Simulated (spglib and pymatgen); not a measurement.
Re3S4Br: monoclinic, a = 6.4172 Å, b = 11.5975 Å, c = 11.2430 Å, α = 90.00°, β = 113.75°, γ = 90.00°.

### Question
Give the spacings of the planes (032) and (231) and the angle between them.

### Answer
d(032) = 3.091 Å, d(231) = 2.137 Å, angle between normals 42.0°; both lie in the zone [-3 4 -6].

### Question
Give the spacings of the planes (023) and (313) and the angle between them.

### Answer
d(023) = 2.952 Å, d(313) = 1.454 Å, angle between normals 46.7°; both lie in the zone [1 3 -2].

### Question
Give the spacings of the planes (321) and (011) and the angle between them.

### Answer
d(321) = 1.715 Å, d(011) = 7.698 Å, angle between normals 54.2°; both lie in the zone [1 -3 3].

Structure: Materials Project mp-652046, relaxed with DFT. Analysis: spglib and pymatgen, 0.01 Å.
